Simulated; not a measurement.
**Ga2Ag (built on the sites of a database entry of Al2Cu): following an unstable mode**

Aim: this structure of Ga2Ag (built on the sites of a database entry of Al2Cu) is to be tested for unstable modes, and one is followed downhill.

Method: DFT PBEsol, scalar-relativistic, plane waves, PAW.

Most raw output is cut from this account.

The structure was built from a prototype and need not be the compound's stable phase.

## (1) The structure

The structure is tetragonal, space group P4/mmm (No. 123). The conventional cell has a = 3.747 Å, b = 3.747 Å, c = 4.055 Å, α = 90.00°, β = 90.00°, γ = 90.00°. Nearest to Ga lie 4 Ga at 2.65 Å and 4 Ag at 2.76 Å. Nearest to Ag lie 8 Ga at 2.76 Å. Farther neighbours are not listed.

## (2) Response at finite wavevector

The cell comes from relaxations at this level that are not shown. Stability and thermal properties need the whole zone. Linear response on a 2×2×2 q mesh gives force constants as far as a supercell of that size would.

Contents of input.yaml:

```yaml
crystal:
  lattice:
    - [3.7472114224, 0.0, 0.0]
    - [0.0, 3.7472114224, 0.0]
    - [0.0, 0.0, 4.0549705113]
  atoms:
    - { symbol: Ga, position: [0.5, 0.0, 0.5] }
    - { symbol: Ga, position: [0.0, 0.5, 0.5] }
    - { symbol: Ag, position: [0.0, 0.0, 0.0] }
kpoints:
  mp_grid: { grid: [12, 12, 16] }
hamiltonian:
  xc: pbesol
scf:
  occupations: { method: methfessel_paxton, width: 0.2 }
output:
  eigenvalues: true
phonons:
  method: dfpt
  qmesh: [2, 2, 2]
  temperatures: { t_max: 1000, t_step: 50 }
  qpath:
    path:
      - [[0.0, 0.0, 0.0], [0.0, 0.5, 0.0], [0.5, 0.5, 0.0], [0.0, 0.0, 0.0], [0.0, 0.0, 0.5], [0.0, 0.5, 0.5], [0.5, 0.5, 0.5], [0.0, 0.0, 0.5]]
      - [[0.0, 0.5, 0.0], [0.0, 0.5, 0.5]]
      - [[0.5, 0.5, 0.0], [0.5, 0.5, 0.5]]
    npoints: 10
```

Started as:

```bash
dft run input.yaml --threads 8 --pin off --max-ram 14336MiB --backend cpu --events-out ev --progress --plain --runs-dir out
```

Run time: 3.5 min. Hardware: 8 threads of Intel Xeon Platinum 8488C (Sapphire Rapids), shared host; peak memory 2.1 GiB.

Numbers from this step:

```yaml
volume_per_atom: 18.98 Å³
gap_on_the_k_mesh: 0 eV
sum_rule_residual_before_enforcement: 7.68e-5 eV/Å²
lowest_frequency_on_the_path: -47.60 cm⁻¹
point_group: 4/mmm
highest_frequency_on_the_path_or_at_a_solved_wavevector: 238.8 cm⁻¹
highest_optical_mode_at_the_zone_centre_no_lo_to_term: 195.6 cm⁻¹
lowest_optical_zone_centre_mode: 76.26 cm⁻¹
lowest_mode_on_the_q_mesh_acoustic_modes_at_gamma_apart: -47.6 cm⁻¹
```

Frequencies (cm⁻¹) solved at each irreducible wavevector; negative means imaginary. Frequencies by wavevector, by row:

```
q in reciprocal lattice units  star  mode 1  mode 2  mode 3  mode 4  mode 5  mode 6  mode 7  mode 8  mode 9
                        0 0 0     1       0       0       0    76.3    76.3    77.3   163.8   195.6   195.6
                     0 0 -0.5     1    53.5    53.5    70.1    70.1    71.8   126.4   127.9   182.9   182.9
                     0 -0.5 0     2    50.4    50.6    51.4    87.2   106.5   110.1   146.2   155.2   157.1
                  0 -0.5 -0.5     2   -47.6      59      90   106.9     109   114.3   126.2   142.6   184.9
                  -0.5 -0.5 0     1     -36    60.6    60.6      84      84    94.9   119.2   186.1   225.7
               -0.5 -0.5 -0.5     1   -39.4   -39.4   -33.6    96.7    97.9   122.5   122.5   186.5   238.8
```

Interpolated from a 2×2×2 q mesh, rough between the solved points. The phonon branches at the labelled points (cm⁻¹):

```csv
point,branch 1,branch 2,branch 3,branch 4,branch 5,branch 6,branch 7,branch 8,branch 9
Γ,0,0,0,76,76,77,164,196,196
halfway,35,37,51,79,82,85,156,180,181
X,50,51,51,87,106,110,146,155,157
halfway,27,52,63,65,86,114,136,164,204
M,-36,61,61,84,84,95,119,186,226
halfway,-18,51,54,58,83,136,144,147,201
Γ,0,0,0,76,76,77,164,196,196
halfway,36,36,73,74,74,75,156,190,190
Z,54,54,70,70,72,126,128,183,183
halfway,11,65,72,76,98,122,128,168,184
R,-48,59,90,107,109,114,126,143,185
halfway,-44,29,43,94,113,116,124,165,218
A,-39,-39,-34,97,98,122,122,186,239
halfway,-17,30,38,98,110,126,136,146,207
Z,54,54,70,70,72,126,128,183,183
jump to X,50,51,51,87,106,110,146,155,157
halfway,-25,54,70,107,107,117,126,149,176
R,-48,59,90,107,109,114,126,143,185
jump to M,-36,61,61,84,84,95,119,186,226
halfway,-35,9,9,96,108,110,110,186,233
A,-39,-39,-34,97,98,122,122,186,239
```

Symmetry leaves 6 wavevectors to solve. The lowest mode among them, the acoustic zeros apart, lies at q = (0, -0.5, -0.5) and is imaginary, 47.6i cm⁻¹, so the energy falls along it.

## (3) The mode frozen in, largest atomic shift 0 Å

The mode followed lies at q = (-0.5, -0.5, -0.5) with frequency 39.4i cm⁻¹ and is 2-fold degenerate, one of the unstable modes though not the softest. At small amplitude the distorted cell has space group no. 12 by a symmetry search on the positions. The undistorted cell that holds it gives the zero of energy on the same k mesh.

System of this step: Ga2Ag (built on the sites of a database entry of Al2Cu). It takes space group P4/mmm (No. 123, tetragonal). Conventional cell: a = 3.747 Å, b = 3.747 Å, c = 4.055 Å, α = 90.00°, β = 90.00°, γ = 90.00°. Nearest to Ga lie 4 Ga at 2.65 Å and 4 Ag at 2.76 Å. Nearest to Ag lie 8 Ga at 2.76 Å. Farther neighbours are not listed.

Contents of input.yaml:

```yaml
crystal:
  lattice:
    - [-3.7472114224, -3.7472114224, 0.0]
    - [-3.7472114224, 3.7472114224, 0.0]
    - [-3.7472114224, 0.0, -4.0549705113]
  atoms:
    - { symbol: Ga, position: [0.5, 0.5, 0.5] }
    - { symbol: Ga, position: [0.0, 0.0, 0.5] }
    - { symbol: Ga, position: [0.0, 0.5, 0.5] }
    - { symbol: Ga, position: [0.5, 0.0, 0.5] }
    - { symbol: Ag, position: [0.5, 0.5, 0.0] }
    - { symbol: Ag, position: [1.0, 1.0, 0.0] }
kpoints:
  mp_grid: { grid: [10, 10, 10] }
hamiltonian:
  xc: pbesol
scf:
  occupations: { method: methfessel_paxton, width: 0.2 }
output:
  forces: true
  stress: true
  eigenvalues: true
```

Wall time 2.7 s (8 threads); peak memory 0.94 GiB.

This step gave:

| Item | Value |
| --- | --- |
| pressure | 0.01115 GPa |
| energy from the undistorted cell | 0 meV/atom |

The run ends at a pressure of 0.01 GPa.

## (4) The mode frozen in, largest atomic shift 0.45 Å

The atoms are moved along the unstable eigenvector, the largest shift by 0.45 Å, with the cell fixed.

input.yaml, the sections that differ from step 3:

```yaml
crystal:
  lattice:
    - [-3.7472114224, -3.7472114224, 0.0]
    - [-3.7472114224, 3.7472114224, 0.0]
    - [-3.7472114224, 0.0, -4.0549705113]
  atoms:
    - { symbol: Ga, position: [0.5541255994, 0.5541255994, 0.3917488012] }
    - { symbol: Ga, position: [-0.0541255994, -0.0541255994, 0.6082511988] }
    - { symbol: Ga, position: [-0.0291514034, 0.4708485966, 0.5583028069] }
    - { symbol: Ga, position: [0.5291514034, 0.0291514034, 0.4416971931] }
    - { symbol: Ag, position: [0.418662869, 0.4756075581, 0.0] }
    - { symbol: Ag, position: [1.081337131, 1.0243924419, 0.0] }
# kpoints, hamiltonian, scf, output: as in step 3
```

It took 8.9 s on 8 threads; peak memory 1.5 GiB.

Numbers from this step:

* pressure: -1.963 GPa
* energy from the undistorted cell: -20.62 meV/atom

The energy, extrapolated to zero smearing, is -20.62 meV/atom against the undistorted cell.

The run ends at a pressure of -1.96 GPa, with forces up to 0.13 eV/Å.

## (5) Energy along the mode, all amplitudes (two of the runs are shown above)

An imaginary frequency means negative curvature, so the energy should fall and then rise again as anharmonic terms take over.

This step gave:

```yaml
depth_at_the_lowest_point_sampled: 20.62 meV/atom
largest_atomic_shift_at_that_point: 0.45 Å
```

The energy from the parent by largest atomic shift:

```csv
largest atomic shift (Å),energy from the parent (meV/atom)
0.000,0
0.040,-0.275
0.080,-1.11
0.140,-3.41
0.220,-8.10
0.320,-14.7
0.450,-20.6
0.600,-17.6
```

Displacement at unit largest shift by atom:

```csv
atom,x (Å),y (Å),z (Å),size
Ga1,0.000,0.000,0.975,0.975
Ga2,0.000,0.000,-0.975,0.975
Ga3,0.000,0.000,-0.525,0.525
Ga4,0.000,0.000,0.525,0.525
Ag5,0.880,0.474,0.000,1.000
Ag6,-0.880,-0.474,0.000,1.000
```

The lowest of the steps tried is at 0.45 Å, 20.6 meV/atom below the parent; the bottom of the well need not coincide with a step.

## (6) Relaxation from the frozen mode

Starting from the lowest point found, all atoms and the cell are let go, so that strain and other modes of the same symmetry can join in.

input.yaml, as its differences from that of step 4:

```diff
@@ -22 +22,6 @@
   eigenvalues: true
+relax:
+  adjacent_minimum: "off"
+  f_tol: 0.002
+  max_steps: 120
+  cell: { stress_tol: 0.03 }
```

Wall time 2.2 min (8 threads); peak memory 1.6 GiB; 17 min of CPU time.

Relaxation path:

| step | energy less that of the first step (eV) | largest force component (eV/Å) | pressure (GPa) | volume (Å³) |
| --- | --- | --- | --- | --- |
| 1 | 0.0000 | 0.1083 | -1.96 | 113.88 |
| 2 | -0.0619 | 0.1231 | 0.72 | 108.45 |
| 3 | -0.1339 | 0.1826 | 1.20 | 105.94 |
| 4 | -0.1643 | 0.3834 | 1.01 | 104.74 |
| 5 | -0.2141 | 0.0403 | -0.05 | 105.24 |
| 6 | -0.2162 | 0.0085 | -0.01 | 105.08 |
| 7 | -0.2175 | 0.0901 | 0.70 | 103.89 |
| 8 | -0.2228 | 0.0284 | -0.18 | 105.21 |
| 9 | -0.2229 | 0.0350 | -0.10 | 105.08 |
| 10 | -0.2252 | 0.0039 | 0.01 | 104.89 |
| 11 | -0.2252 | 0.0009 | -0.02 | 104.88 |
| 12 | -0.2253 | 0.0001 | 0.00 | 104.87 |
| 13* | -0.2232 | 0.0002 | -0.01 | 104.87 |

Relaxation steps marked * repeat the geometry before them on a plane-wave basis chosen anew for their cell, so energy and pressure can jump there.

The run keeps the 4 symmetry operations that it works with, so distortions that break them were not tested.

```
     cell as run  before  after   change
           a (Å)   5.299  4.725  -10.8 %
           b (Å)   5.299  5.399   +1.9 %
           c (Å)   5.521  5.456   -1.2 %
           α (°)   61.32  60.34   -1.6 %
           β (°)   61.32  64.34   +4.9 %
volume (Å³/atom)   18.98  17.48   -7.9 %
```

The atoms that moved most (Å, as changes of fractional coordinates times the final cell):

```
atom      dx      dy      dz  length
 Ag6  -0.277  -0.464   0.000   0.540
 Ag5   0.277   0.464   0.000   0.540
 Ga4   0.000   0.000   0.424   0.424
 Ga3   0.000   0.000  -0.424   0.424
 Ga2   0.000   0.000  -0.218   0.218
 Ga1   0.000   0.000   0.218   0.218
```

The relaxed structure:

```xyz
6
Lattice="-3.3415 -3.3412 0.0000 -3.8178 3.8176 0.0000 -3.5797 0.2382 -4.1104" Properties=species:S:1:pos:R:3 pbc="T T T"
Ga   -5.3695    0.3573   -1.3918
Ga   -1.7898    0.1191   -2.7186
Ga   -3.6987    2.0279   -2.7186
Ga   -3.4606   -1.5515   -1.3918
Ag   -2.9372    0.8805    0.0000
Ag   -7.8017   -0.1660    0.0000
```

This step gave:

```
pressure        : -0.005854 GPa
volume per atom : 17.48 Å³
```

The distorted start has space group C2/m; the relaxation ends in Imma.

## (7) The new phase in its own primitive cell

The relaxed structure is symmetrised, reduced to its primitive cell and relaxed tightly, as its phonons need.

input.yaml, the sections that differ from step 6:

```yaml
crystal:
  lattice:
    - [-2.6995300319, 4.1103673105, 2.3626790679]
    - [2.6995300319, -4.1103673105, 2.3626790679]
    - [2.6995300319, 4.1103673105, -2.3626790679]
  atoms:
    - { symbol: Ga, position: [0.1692989617, 0.5, 0.1692989617] }
    - { symbol: Ga, position: [0.8307010383, 0.5, 0.8307010383] }
    - { symbol: Ga, position: [0.8307010383, 0.0, 0.3307010383] }
    - { symbol: Ga, position: [0.1692989617, 0.0, 0.6692989617] }
    - { symbol: Ag, position: [0.4422490927, 0.1922490927, 0.25] }
    - { symbol: Ag, position: [0.5577509073, 0.8077509073, 0.75] }
relax:
  adjacent_minimum: "off"
  f_tol: 0.001
  max_steps: 60
  cell: { stress_tol: 0.01 }
# kpoints, hamiltonian, scf, output: as in step 6
```

Wall time 16 s (8 threads); peak memory 1.2 GiB; 1.9 min of CPU time.

Little changed from the start: no atom moved by 0.005 Å and no cell edge by 0.1 %.

This step gave:

```yaml
pressure: 0.002534 GPa
```

The largest force component left is 0.078 meV/Å and the pressure is 0.003 GPa, within the tolerances set. The cell now holds 17.48 Å³/atom.

## (8) Modes of the new phase, k-mesh 10×10×10

A relaxed structure may still be a saddle point, so its zone-centre modes are computed. No field response is asked, since the mesh shows no gap.

Contents of input.yaml:

```yaml
crystal:
  lattice:
    - [-2.6995313389, 4.1105669465, 2.3622984951]
    - [2.6995313389, -4.1105669465, 2.3622984951]
    - [2.6995313389, 4.1105669465, -2.3622984951]
  atoms:
    - { symbol: Ga, position: [0.1692887535, 0.5, 0.1692887535] }
    - { symbol: Ga, position: [0.8307112465, 0.5, 0.8307112465] }
    - { symbol: Ga, position: [0.8307112465, 0.0, 0.3307112465] }
    - { symbol: Ga, position: [0.1692887535, 0.0, 0.6692887535] }
    - { symbol: Ag, position: [0.4422758554, 0.1922758554, 0.25] }
    - { symbol: Ag, position: [0.5577241446, 0.8077241446, 0.75] }
kpoints:
  mp_grid: { grid: [10, 10, 10] }
hamiltonian:
  xc: pbesol
scf:
  occupations: { method: methfessel_paxton, width: 0.2 }
output:
  eigenvalues: true
phonons:
  method: dfpt
```

Run time: 4.3 min. Hardware: 8 threads; peak memory 7.9 GiB; 31 min of CPU time.

This step gave:

```
sum-rule residual before enforcement                    : 5.08e-5 eV/Å²
point group                                             : mmm
highest optical mode at the zone centre (no LO-TO term) : 187.9 cm⁻¹
lowest optical zone-centre mode                         : -49.99 cm⁻¹
```

Patterns of degenerate modes are one choice out of their space. Modes at Γ, with each element's share of the kinetic energy (negative means imaginary):

```csv
mode,frequency (cm⁻¹),symmetry,Ga %,Ag %
1,-50.0,B1g,100,0
2,0.0,acoustic,56,44
3,0.0,acoustic,56,44
4,0.0,acoustic,56,44
5,20.6,B3g,4,96
6,36.0,B3u,47,53
7,45.7,Ag,5,95
8,53.5,B1g,100,0
9,74.2,Au,100,0
10,84.4,B1u,48,52
11,93.5,B2u,44,56
12,107.2,B2g,95,5
13,145.2,Ag,95,5
14,145.8,B3u,97,3
15,151.8,B3g,100,0
16,170.5,B2g,5,95
17,175.5,B1u,96,4
18,187.9,B3g,96,4
```

Displacements in mode 1 (-50.0 cm⁻¹), the largest set to 1:
```
Ga1 -0.83  0.00  1.00
Ga2  0.83  0.00 -1.00
Ga3  0.83  0.00  1.00
Ga4 -0.83  0.00 -1.00
Ag5  0.00  0.00  0.00
Ag6  0.00  0.00  0.00
```

Displacements in mode 14 (145.8 cm⁻¹), the largest set to 1:
```
Ga1  0.16  0.00  1.00
Ga2  0.16  0.00  1.00
Ga3  0.16  0.00 -1.00
Ga4  0.16  0.00 -1.00
Ag5 -0.21  0.00  0.00
Ag6 -0.21  0.00  0.00
```

Before it was imposed, the acoustic sum rule was missed by 5.1e-5 eV/Å². Small misses are needed for a sound result but don't prove that mesh and cutoff are converged. The lowest optical mode is imaginary, 50.0i cm⁻¹, so the energy falls along it.

## (9) The phases reached

The phases reached along the modes that were followed are set side by side.

Energies are those of the first relaxation, on the mesh of the frozen mode; space group, volume and gap are those of the last relaxation. Phases, by row:

| mode frozen in | space group | energy from parent (meV/atom) | volume (Å³/atom) | gap on mesh (eV) | lowest zone-centre optical mode (cm⁻¹) | largest shift (Å) |
| --- | --- | --- | --- | --- | --- | --- |
| parent | P4/mmm | 0 | 18.98 | 0 | – | – |
| q = (0, -0.5, -0.5), 48i cm⁻¹ | Cmmm | -39.53 | 18.46 | 0 | 59.3 | 0.503 |
| q = (-0.5, -0.5, -0.5), 39i cm⁻¹ | Imma | -57.93 | 17.48 | 0 | -50 | 0.909 |
| q = (-0.5, -0.5, -0.5), 39i cm⁻¹ | Fmmm | -27.51 | 18.57 | 0 | -33.1 | 0.434 |
| q = (-0.5, -0.5, -0.5), 39i cm⁻¹ | Imma | -57.93 | 17.48 | 0 | -50 | 0.908 |

## (10) Results

```json
{"unstable mode of the parent": "q = (-0.5, -0.5, -0.5), 39i cm⁻¹", "depth at the lowest point sampled": "20.6 meV/atom", "largest atomic shift at that point": "0.45 Å", "space group reached (within 0.01 Å)": "Imma", "energy gained over the parent (first relaxation, on the mesh of the frozen mode)": "57.9 meV/atom", "volume per atom, phase reached": "17.5 Å³", "lowest optical zone-centre mode, phase reached": "-50.0 cm⁻¹", "highest optical mode at the zone centre (no LO-TO term), phase reached": "188 cm⁻¹"}
```

In words: Along this mode the structure falls into Imma, 57.9 meV/atom below the parent. At the parent's cell the well is 20.62 meV/atom deep on the steps tried, with its lowest point at a shift of 0.45 Å. Relaxing atoms and cell changes the gain by +37.32 meV/atom against the lowest step (energies at zero smearing). Most of the total comes from this relaxation. The new phase still has an imaginary mode at the zone centre of its cell, so it is a saddle point on the way to a lower structure. Of the 4 patterns followed to their end from this parent, this one reaches the lowest energy. Each path keeps the symmetry of its pattern, so a lower phase may lie along a pattern not tried. The q mesh stands for a supercell only 7.5 Å across, so branches between the solved wavevectors are rough. With no gap, or one that is small against the smearing, the frequencies hang on the k mesh and the smearing, most of all near Kohn anomalies. The phonon runs are without spin polarisation, although the cell has an odd electron count. The starting cell was built on a prototype and not taken from a measurement, so the phase need not exist.

[Logs are printed without paths, hosts, clocks, repeated set-up lines and the standing remarks that a program may print on its own settings, such as how far it seeks lower states.]

[Hosts, paths, dates, database ids (printed as entryN), source tags and the programs' standing remarks are cut or masked in the printed files.]
